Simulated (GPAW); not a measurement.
**Ballistic transport through cyclohexane-1,4-dithiol between two Al chains, cheap and dear**

Aim: T(E), conductance and thermopower of cyclohexane-1,4-dithiol between two Al chains, and what cheaper settings cost in accuracy.

Program: GPAW 26.7.0. Level of theory: GPAW LCAO, PAW setups; Landauer transmission from Green's functions with principal layers (ASE), zero bias. Results are calculated unless marked as measured.

## (1) Set-up

The cell holds 30 atoms: 12 Al, 2 S, 10 H and 6 C. Its edges and angles: a = 12.147 Å, b = 12.121 Å, c = 36.109 Å, α = 90.0°, β = 90.0°, γ = 90.0°. Regions: left lead, 6 atoms (6 Al); channel, 18 atoms (2 S, 10 H and 6 C); right lead, 6 atoms (6 Al). Vacuum lies along a and b. The structure is stacked along c, and the current runs across the ab planes.

## (2) Double-zeta polarised basis

The script solves lead and junction separately, takes H and S in the orbital basis, and joins semi-infinite leads through their self-energies; the dzp basis is the working standard.

Input file run.py:

```python
import json
import numpy as np
from ase import Atoms
from ase.transport.calculators import TransportCalculator
from gpaw import GPAW, FermiDirac
from gpaw.lcao.tools import get_lcao_hamiltonian
from scipy.linalg import eigh

# The junction with lead layers at both ends, along the third cell vector
device = Atoms(
    ['Al', 'Al', 'Al', 'Al', 'Al', 'Al', 'S', 'H', 'C', 'H', 'H', 'C', 'H', 'H', 'C', 'C', 'H', 'H', 'C', 'H', 'H', 'C', 'H', 'S', 'Al', 'Al', 'Al', 'Al', 'Al', 'Al'],
    positions=[
        [6.07358, 6.06030, 1.20000],
        [6.07358, 6.06030, 3.60000],
        [6.07358, 6.06030, 6.00000],
        [6.07358, 6.06030, 8.40000],
        [6.07358, 6.06030, 10.80000],
        [6.07358, 6.06030, 13.20000],
        [6.21737, 7.54981, 14.81266],
        [8.59854, 7.72935, 16.55994],
        [6.42739, 7.78949, 16.60867],
        [6.42094, 8.87059, 16.79160],
        [7.84470, 6.15005, 16.79370],
        [7.77135, 7.21236, 17.06188],
        [4.31215, 7.61738, 17.07402],
        [5.18014, 6.08045, 17.11314],
        [5.26000, 7.14674, 17.36311],
        [7.94912, 7.34849, 18.57637],
        [8.02901, 8.41491, 18.82612],
        [8.89716, 6.87800, 18.86527],
        [5.43790, 7.28258, 18.87760],
        [5.36433, 8.34478, 19.14634],
        [6.78951, 5.62441, 19.15275],
        [6.78205, 6.70618, 19.33167],
        [4.61050, 6.76539, 19.37900],
        [6.99514, 6.95941, 21.12461],
        [6.07358, 6.06030, 22.90852],
        [6.07358, 6.06030, 25.30852],
        [6.07358, 6.06030, 27.70852],
        [6.07358, 6.06030, 30.10852],
        [6.07358, 6.06030, 32.50852],
        [6.07358, 6.06030, 34.90852]],
    cell=[[12.14716, 0.0, 0.0], [0.0, 12.12059, 0.0], [0.0, 0.0, 36.10852]],
    pbc=True)

# One principal layer of the lead: the first 4 atoms of the device
lead = Atoms(
    ['Al', 'Al', 'Al', 'Al'],
    positions=[
        [6.07358, 6.06030, 1.20000],
        [6.07358, 6.06030, 3.60000],
        [6.07358, 6.06030, 6.00000],
        [6.07358, 6.06030, 8.40000]],
    cell=[[12.14716, 0.0, 0.0], [0.0, 12.12059, 0.0], [0.0, 0.0, 9.6]],
    pbc=True)

settings = dict(mode='lcao', basis='dzp', xc='PBE', h=0.2,
                occupations=FermiDirac(0.1), maxiter=250,
                mixer=dict(beta=0.1, nmaxold=8, weight=100.0),
                convergence=dict(density=0.0001))
energies = np.arange(-3, 3 + 1e-9, 0.075)
eta = 0.0001
n1, n2 = 1, 1
# k and -k transmit alike, so half of the mesh across the current serves
mesh = [(i, j) for i in range(n1) for j in range(n2) if (i, j) <= (-i % n1, -j % n2)]
weights = np.array([1 if (i, j) == (-i % n1, -j % n2) else 2 for i, j in mesh]) / (n1 * n2)

# [... helper functions left out ...]
fermi_lead = ground_state(lead, (1, 1, 12), 'lead.txt')
fermi_device = ground_state(device, (1, 1, 2), 'device.txt')
# [... loop over the mesh left out, but for ...]
        # Shift the lead onto the potential of the device's first layer
        shift = ((H[:, 0, 0] - H0[:, 0, 0]) / S0[0, 0]).real.mean()
# [...]
kT = 8.617333e-5 * 500
bias = [0.1, 0.2, 0.5, 1.0, 1.5, 2.0]
# [... integrals and printing left out ...]
```

Run with:

```
$ OMP_NUM_THREADS=1 OPENBLAS_NUM_THREADS=1 python run.py
```

The program printed:

```text
basis functions: device 310, principal layer 52
Fermi level: lead -3.6015 eV, device -3.2813 eV; lead shifted by -0.0033 eV
largest coupling past the next layer 1.20e-15 eV, largest misfit of the first layer 0.037 eV
  E-E_F (eV)   T (one spin)  channels
    -3.000    2.0596e-02    1.0000
    -2.925    6.9364e-03    1.0000
    -2.850    5.1132e-04    1.0000
    -2.775    2.0254e-04    1.0000
    -2.700    3.7732e-04    1.0000
    -2.625    1.3765e-04    1.0000
    -2.550    2.6032e-04    1.0000
    -2.475    1.1422e-03    1.0000
    -2.400    3.5196e-04    1.0000
    -2.325    3.0247e-05    1.0000
    -2.250    7.6858e-06    1.0000
    -2.175    1.3866e-07    1.0000
    -2.100    1.9665e-06    1.0000
    -2.025    7.1385e-06    1.0000
    -1.950    1.2540e-05    1.0000
    -1.875    1.6734e-05    1.0000
[...]
2.475    3.3963e-02    3.0000
     2.550    3.8280e-02    3.0000
     2.625    4.2809e-02    3.0000
     2.700    4.7504e-02    3.0000
     2.775    5.2316e-02    3.0000
     2.850    5.7194e-02    3.0000
     2.925    6.2088e-02    3.0000
     3.000    6.6948e-02    3.0000
conductance at 500 K: 0.0018757 G0 a cell; thermopower -15.44 uV/K
current from the zero-bias T(E) at 0.1 V: 0.014465 uA
current from the zero-bias T(E) at 0.2 V: 0.028541 uA
current from the zero-bias T(E) at 0.5 V: 0.066288 uA
current from the zero-bias T(E) at 1.0 V: 0.14362 uA
current from the zero-bias T(E) at 1.5 V: 0.38203 uA
current from the zero-bias T(E) at 2.0 V: 0.55845 uA
```

Elapsed: 3.8 min, on 1 thread of Intel Xeon Platinum 8259CL at 2.50GHz (Skylake/Cascade Lake), shared host; peak memory 1.8 GiB.

This step gave:

```yaml
conductance: 0.001876 G₀
thermopower: -15.44 μV/K
largest_coupling_past_the_next_principal_layer: 1.20e-15 eV
largest_misfit_of_the_first_principal_layer: 0.03679 eV
shift_that_aligns_the_lead: -0.003294 eV
basis_functions_of_the_junction: 310
basis_functions_of_a_principal_layer: 52
transmission_at_the_fermi_level_one_spin: 0.001962
open_channels_of_the_lead_at_the_fermi_level_one_spin: 2
```

One spin. The transmission, zone mean by energy, zero at the Fermi level:

| energy (eV) | transmission, zone mean |
| --- | --- |
| -3.00 | 0.0206 |
| -2.77 | 2.0e-4 |
| -2.55 | 2.6e-4 |
| -2.40 | 3.5e-4 |
| -2.17 | 1.4e-7 |
| -1.95 | 1.3e-5 |
| -1.73 | 2.0e-5 |
| -1.57 | 1.6e-5 |
| -1.35 | 3.5e-6 |
| -1.12 | 0 |
| -0.90 | 0 |
| -0.75 | 0 |
| -0.53 | 0 |
| -0.30 | 7.5e-4 |
| -0.07 | 0.00170 |
| 0.00 | 0.00196 |
| 0.07 | 0.00207 |
| 0.30 | 0.00190 |
| 0.53 | 0.00792 |
| 0.75 | 0.0169 |
| 0.90 | 0.00601 |
| 1.12 | 0.00381 |
| 1.35 | 0.00419 |
| 1.57 | 0.00566 |
| 1.73 | 0.00752 |
| 1.95 | 0.0121 |
| 2.17 | 0.0195 |
| 2.40 | 0.0299 |
| 2.55 | 0.0383 |
| 2.77 | 0.0523 |
| 3.00 | 0.0669 |

Crossings of the lead's bands, unfolded to its shortest repeat. Open channels, zone mean against energy, zero at the Fermi level:

| energy (eV) | open channels, zone mean |
| --- | --- |
| -3.00 | 1 |
| -2.77 | 1 |
| -2.55 | 1 |
| -2.40 | 1 |
| -2.17 | 1 |
| -1.95 | 1 |
| -1.73 | 1 |
| -1.57 | 1 |
| -1.35 | 1 |
| -1.12 | 0 |
| -0.90 | 0 |
| -0.75 | 0 |
| -0.53 | 0 |
| -0.30 | 2 |
| -0.07 | 2 |
| 0.00 | 2 |
| 0.07 | 2 |
| 0.30 | 2 |
| 0.53 | 2 |
| 0.75 | 2 |
| 0.90 | 2 |
| 1.12 | 3 |
| 1.35 | 3 |
| 1.57 | 3 |
| 1.73 | 3 |
| 1.95 | 3 |
| 2.17 | 3 |
| 2.40 | 3 |
| 2.55 | 3 |
| 2.77 | 3 |
| 3.00 | 3 |

Not self-consistent under bias; the bias window is split evenly. Current through one cell, from the zero-bias transmission against bias:

| bias (V) | current through one cell, from the zero-bias transmission (μA) |
| --- | --- |
| 0.100 | 0.0145 |
| 0.200 | 0.0285 |
| 0.500 | 0.0663 |
| 1.000 | 0.144 |
| 1.500 | 0.382 |
| 2.000 | 0.558 |

Table of transmission of the three most open eigenchannels by energy, zero at the Fermi level:

| energy (eV) | channel 1 | channel 2 | channel 3 |
| --- | --- | --- | --- |
| -3.0000 | 0.0206 | 0 | 0 |
| -2.7750 | 2.0e-4 | 0 | 0 |
| -2.4750 | 0.00114 | 0 | 0 |
| -2.2500 | 7.7e-6 | 0 | 0 |
| -2.0250 | 7.1e-6 | 0 | 0 |
| -1.7250 | 2.0e-5 | 0 | 0 |
| -1.5000 | 1.3e-5 | 0 | 0 |
| -1.2750 | 1.7e-12 | 0 | 0 |
| -0.9750 | 0 | 0 | 0 |
| -0.7500 | 0 | 0 | 0 |
| -0.5250 | 0 | 0 | 0 |
| -0.2250 | 9.9e-4 | 8.5e-6 | 0 |
| 0.0000 | 0.00188 | 8.1e-5 | 0 |
| 0.2250 | 0.00188 | 6.1e-5 | 0 |
| 0.5250 | 0.00771 | 2.1e-4 | 0 |
| 0.7500 | 0.0167 | 2.1e-4 | 0 |
| 0.9750 | 0.00378 | 1.2e-4 | 6.3e-5 |
| 1.2750 | 0.00346 | 4.0e-4 | 1.0e-4 |
| 1.5000 | 0.00424 | 6.8e-4 | 1.0e-4 |
| 1.7250 | 0.00662 | 7.9e-4 | 1.0e-4 |
| 2.0250 | 0.0134 | 7.5e-4 | 1.2e-4 |
| 2.2500 | 0.0219 | 6.7e-4 | 1.3e-4 |
| 2.4750 | 0.0332 | 6.0e-4 | 1.4e-4 |
| 2.7750 | 0.0516 | 5.6e-4 | 1.5e-4 |
| 3.0000 | 0.0662 | 5.9e-4 | 1.4e-4 |

Couplings past the next layer reach 1.2e-15 eV, small enough to drop; the matrix elements of the cell's first layer differ from the bulk lead's by up to 0.037 eV. That layer keeps its own values in the calculation, and only beyond it is the lead taken as perfect. The Fermi levels of lead and junction count from different zeros of potential, one for each periodic cell; with both set to zero, the small remaining shift is what aligns them. By hand: G = 0.001876 × 77.48 μS = 0.145 μS, a resistance of 6880 kΩ; at 0.1 V a linear junction would pass 0.0145 μA, and the integral over the bias window gives 0.0145 μA. Mott's formula, S = -(π²/3)(k_B²T/e) d ln T/dE, has the prefactor 12.2 μV/K·eV at 500 K; T = 0.001698 at -0.075 eV and 0.002070 at 0.075 eV give a slope of 1.32 per eV and S = -16.1 μV/K, beside -15.4 μV/K from the thermal integral, which interpolates the same grid.

## (3) GPAW, szp: basis = "szp(dzp)"

The second zeta is dropped, the polarisation orbitals stay.

run.py, as its differences from that of step 2:

```diff
@@ -56,3 +56,3 @@
 
-settings = dict(mode='lcao', basis='dzp', xc='PBE', h=0.2,
+settings = dict(mode='lcao', basis='szp(dzp)', xc='PBE', h=0.2,
                 occupations=FermiDirac(0.1), maxiter=250,
```

The program printed:

```text
basis functions: device 220, principal layer 36
Fermi level: lead -4.1084 eV, device -3.7798 eV; lead shifted by -0.0024 eV
largest coupling past the next layer 1.28e-15 eV, largest misfit of the first layer 0.043 eV
  E-E_F (eV)   T (one spin)  channels
    -3.000    3.3072e-03    1.0000
    -2.925    5.0613e-04    1.0000
    -2.850    1.7381e-05    1.0000
    -2.775    1.7982e-04    1.0000
    -2.700    1.0800e-04    1.0000
    -2.625    1.1231e-06    1.0000
    -2.550    1.7164e-02    1.0000
    -2.475    1.0156e-03    1.0000
    -2.400    4.7500e-04    1.0000
    -2.325    7.9317e-05    1.0000
    -2.250    3.4659e-05    1.0000
    -2.175    1.3149e-05    1.0000
    -2.100    3.8129e-06    1.0000
    -2.025    5.0425e-07    1.0000
    -1.950    4.1739e-08    1.0000
    -1.875    7.3913e-07    1.0000
[...]
2.475    8.2440e-03    3.0000
     2.550    8.6782e-03    3.0000
     2.625    9.1062e-03    3.0000
     2.700    9.5246e-03    3.0000
     2.775    9.9306e-03    3.0000
     2.850    1.0321e-02    3.0000
     2.925    1.0695e-02    3.0000
     3.000    1.1048e-02    3.0000
conductance at 500 K: 0.0019966 G0 a cell; thermopower -16.49 uV/K
current from the zero-bias T(E) at 0.1 V: 0.015401 uA
current from the zero-bias T(E) at 0.2 V: 0.03042 uA
current from the zero-bias T(E) at 0.5 V: 0.072281 uA
current from the zero-bias T(E) at 1.0 V: 0.20839 uA
current from the zero-bias T(E) at 1.5 V: 0.42651 uA
current from the zero-bias T(E) at 2.0 V: 0.49676 uA
```

It took 3.4 min on 1 thread; peak memory 1.8 GiB.

Numbers from this step:

```
conductance                                    : 0.001997 G₀
largest coupling past the next principal layer : 1.28e-15 eV
largest misfit of the first principal layer    : 0.04302 eV
shift that aligns the lead                     : -0.002398 eV
basis functions of the junction                : 220
basis functions of a principal layer           : 36
transmission at the Fermi level (one spin)     : 0.002085
```

One spin. The transmission, zone mean by energy, zero at the Fermi level:

| energy (eV) | transmission, zone mean |
| --- | --- |
| -3.00 | 0.00331 |
| -2.85 | 1.7e-5 |
| -2.70 | 1.1e-4 |
| -2.55 | 0.0172 |
| -2.33 | 7.9e-5 |
| -2.17 | 1.3e-5 |
| -2.02 | 5.0e-7 |
| -1.88 | 7.4e-7 |
| -1.73 | 2.5e-6 |
| -1.57 | 2.6e-6 |
| -1.35 | 0 |
| -1.20 | 0 |
| -1.05 | 0 |
| -0.90 | 0 |
| -0.75 | 0 |
| -0.60 | 0 |
| -0.38 | 1.3e-9 |
| -0.23 | 0.00101 |
| -0.07 | 0.00182 |
| 0.00 | 0.00209 |
| 0.07 | 0.00219 |
| 0.23 | 0.00215 |
| 0.38 | 0.00505 |
| 0.60 | 0.0176 |
| 0.75 | 0.00301 |
| 0.90 | 0.00321 |
| 1.05 | 0.00316 |
| 1.20 | 0.00323 |
| 1.35 | 0.00342 |
| 1.57 | 0.00392 |
| 1.73 | 0.00441 |
| 1.88 | 0.00501 |
| 2.02 | 0.00572 |
| 2.17 | 0.00652 |
| 2.33 | 0.00737 |
| 2.55 | 0.00868 |
| 2.70 | 0.00952 |
| 2.85 | 0.0103 |
| 3.00 | 0.0110 |

Crossings of the lead's bands, unfolded to its shortest repeat. Open channels, zone mean against energy, zero at the Fermi level:

energy (eV), open channels, zone mean and a bar:
```
    -3.00       1.00 ##########
    -2.77       1.00 ##########
    -2.55       1.00 ##########
    -2.40       1.00 ##########
    -2.17       1.00 ##########
    -1.95       1.00 ##########
    -1.73       1.00 ##########
    -1.57       1.00 ##########
    -1.35       0.00 
    -1.12       0.00 
    -0.90       0.00 
    -0.75       0.00 
    -0.53       0.00 
    -0.30       2.00 ####################
    -0.07       2.00 ####################
     0.00       2.00 ####################
     0.07       2.00 ####################
     0.30       2.00 ####################
     0.53       2.00 ####################
     0.75       2.00 ####################
     0.90       3.00 ##############################
     1.12       3.00 ##############################
     1.35       3.00 ##############################
     1.57       3.00 ##############################
     1.73       3.00 ##############################
     1.95       3.00 ##############################
     2.17       3.00 ##############################
     2.40       3.00 ##############################
     2.55       3.00 ##############################
     2.77       3.00 ##############################
     3.00       3.00 ##############################
```

Not self-consistent under bias; the bias window is split evenly. Current through one cell, from the zero-bias transmission against bias:

| bias (V) | current through one cell, from the zero-bias transmission (nA) |
| --- | --- |
| 0.100 | 15.4 |
| 0.200 | 30.4 |
| 0.500 | 72.3 |
| 1.000 | 208 |
| 1.500 | 427 |
| 2.000 | 497 |

Table of transmission of the three most open eigenchannels by energy, zero at the Fermi level:

| energy (eV) | channel 1 | channel 2 | channel 3 |
| --- | --- | --- | --- |
| -3.00 | 0.00331 | 0 | 0 |
| -2.85 | 1.7e-5 | 0 | 0 |
| -2.70 | 1.1e-4 | 0 | 0 |
| -2.55 | 0.0172 | 0 | 0 |
| -2.33 | 7.9e-5 | 0 | 0 |
| -2.17 | 1.3e-5 | 0 | 0 |
| -2.02 | 5.0e-7 | 0 | 0 |
| -1.88 | 7.4e-7 | 0 | 0 |
| -1.73 | 2.5e-6 | 0 | 0 |
| -1.57 | 2.6e-6 | 0 | 0 |
| -1.35 | 0 | 0 | 0 |
| -1.20 | 0 | 0 | 0 |
| -1.05 | 0 | 0 | 0 |
| -0.90 | 0 | 0 | 0 |
| -0.75 | 0 | 0 | 0 |
| -0.60 | 0 | 0 | 0 |
| -0.38 | 1.2e-9 | 3.3e-11 | 0 |
| -0.23 | 0.00101 | 2.2e-7 | 6.8e-12 |
| -0.07 | 0.00177 | 5.0e-5 | 0 |
| 0.00 | 0.00199 | 9.7e-5 | 0 |
| 0.07 | 0.00205 | 1.3e-4 | 0 |
| 0.23 | 0.00206 | 9.5e-5 | 0 |
| 0.38 | 0.00502 | 2.6e-5 | 2.9e-12 |
| 0.60 | 0.0175 | 1.2e-4 | 0 |
| 0.75 | 0.00293 | 7.9e-5 | 3.2e-10 |
| 0.90 | 0.00306 | 1.2e-4 | 2.8e-5 |
| 1.05 | 0.00296 | 1.6e-4 | 3.6e-5 |
| 1.20 | 0.00296 | 2.3e-4 | 3.9e-5 |
| 1.35 | 0.00306 | 3.2e-4 | 4.1e-5 |
| 1.57 | 0.00341 | 4.6e-4 | 4.5e-5 |
| 1.73 | 0.00381 | 5.5e-4 | 4.8e-5 |
| 1.88 | 0.00433 | 6.3e-4 | 5.2e-5 |
| 2.02 | 0.00499 | 6.8e-4 | 5.7e-5 |
| 2.17 | 0.00575 | 7.1e-4 | 6.1e-5 |
| 2.33 | 0.00658 | 7.3e-4 | 6.5e-5 |
| 2.55 | 0.00787 | 7.4e-4 | 7.1e-5 |
| 2.70 | 0.00872 | 7.3e-4 | 7.4e-5 |
| 2.85 | 0.00951 | 7.3e-4 | 7.6e-5 |
| 3.00 | 0.0102 | 7.3e-4 | 7.7e-5 |

The conductance, 0.00200 G₀, lies 6.4 % above that of the dzp run.

## (4) Minimal basis

One function for each valence shell of the setup, as for a first survey of a large system.

run.py, as its differences from that of step 3:

```diff
@@ -56,3 +56,3 @@
 
-settings = dict(mode='lcao', basis='szp(dzp)', xc='PBE', h=0.2,
+settings = dict(mode='lcao', basis='sz(dzp)', xc='PBE', h=0.2,
                 occupations=FermiDirac(0.1), maxiter=250,
```

The program printed:

```text
basis functions: device 90, principal layer 16
Fermi level: lead -4.3813 eV, device -4.0177 eV; lead shifted by 0.0095 eV
largest coupling past the next layer 8.46e-16 eV, largest misfit of the first layer 0.057 eV
  E-E_F (eV)   T (one spin)  channels
    -3.000    3.5158e-03    1.0000
    -2.925    8.3651e-04    1.0000
    -2.850    2.7988e-06    1.0000
[...]
2.925    6.8529e-03    3.0000
     3.000    6.9953e-03    3.0000
conductance at 500 K: 0.0019596 G0 a cell; thermopower -26.28 uV/K
current from the zero-bias T(E) at 0.1 V: 0.015193 uA
current from the zero-bias T(E) at 0.2 V: 0.030547 uA
current from the zero-bias T(E) at 0.5 V: 0.090429 uA
current from the zero-bias T(E) at 1.0 V: 0.36717 uA
current from the zero-bias T(E) at 1.5 V: 0.5366 uA
current from the zero-bias T(E) at 2.0 V: 0.61398 uA
```

It took 2.3 min on 1 thread; peak memory 1.7 GiB.

Numbers from this step:

| Quantity | Value |
| --- | --- |
| conductance | 0.001960 G₀ |
| thermopower | -26.28 μV/K |
| largest coupling past the next principal layer | 8.46e-16 eV |
| largest misfit of the first principal layer | 0.05748 eV |
| shift that aligns the lead | 0.009500 eV |
| basis functions of the junction | 90 |
| basis functions of a principal layer | 16 |
| transmission at the Fermi level (one spin) | 0.001994 |

The conductance, 0.00196 G₀, lies 4.5 % above that of the dzp run.

## (5) revPBE in the dzp basis: xc = "revPBE"

Back in the dzp basis, the functional changes from PBE to revPBE, to set the spread between functionals beside that between bases.

run.py, as its differences from that of step 4:

```diff
@@ -56,3 +56,3 @@
 
-settings = dict(mode='lcao', basis='sz(dzp)', xc='PBE', h=0.2,
+settings = dict(mode='lcao', basis='dzp', xc='revPBE', h=0.2,
                 occupations=FermiDirac(0.1), maxiter=250,
```

The program printed:

```text
basis functions: device 310, principal layer 52
Fermi level: lead -3.5510 eV, device -3.2281 eV; lead shifted by -0.0028 eV
largest coupling past the next layer 9.93e-16 eV, largest misfit of the first layer 0.038 eV
  E-E_F (eV)   T (one spin)  channels
    -3.000    1.9702e-02    1.0000
    -2.925    6.3590e-03    1.0000
    -2.850    3.5256e-04    1.0000
[...]
2.925    5.4604e-02    3.0000
     3.000    5.9161e-02    3.0000
conductance at 500 K: 0.0017023 G0 a cell; thermopower -13.81 uV/K
current from the zero-bias T(E) at 0.1 V: 0.013133 uA
current from the zero-bias T(E) at 0.2 V: 0.025942 uA
current from the zero-bias T(E) at 0.5 V: 0.06043 uA
current from the zero-bias T(E) at 1.0 V: 0.11989 uA
current from the zero-bias T(E) at 1.5 V: 0.31316 uA
current from the zero-bias T(E) at 2.0 V: 0.51954 uA
```

The job ended after 3.9 min (1 thread; peak memory 1.8 GiB).

Numbers from this step:

```
conductance                                    : 0.001702 G₀
thermopower                                    : -13.81 μV/K
largest coupling past the next principal layer : 9.93e-16 eV
largest misfit of the first principal layer    : 0.03817 eV
shift that aligns the lead                     : -0.002753 eV
basis functions of the junction                : 310
basis functions of a principal layer           : 52
transmission at the Fermi level (one spin)     : 0.001773
```

The conductance, 0.00170 G₀, lies 9.2 % below that of the dzp run.

## (6) The ladder

Times are for 1 thread of Intel Xeon Platinum 8259CL at 2.50GHz (Skylake/Cascade Lake), shared host. The series side by side:

| no. | run | conductance (G₀) | time | memory (GiB) |
| --- | --- | --- | --- | --- |
| 1 | dzp | 0.001876 | 3.8 min | 1.8 |
| 2 | szp | 0.001997 | 3.4 min | 1.8 |
| 3 | sz | 0.001960 | 2.3 min | 1.7 |
| 4 | dzp revPBE | 0.001702 | 3.9 min | 1.8 |

[end of part 1 of 2]

[Logs are printed without paths, hosts, clocks, repeated set-up lines and the standing remarks that a program may print on its own settings, such as how far it seeks lower states.]

[Hosts, paths, dates, database ids (printed as entryN), source tags and the programs' standing remarks are cut or masked in the printed files.]
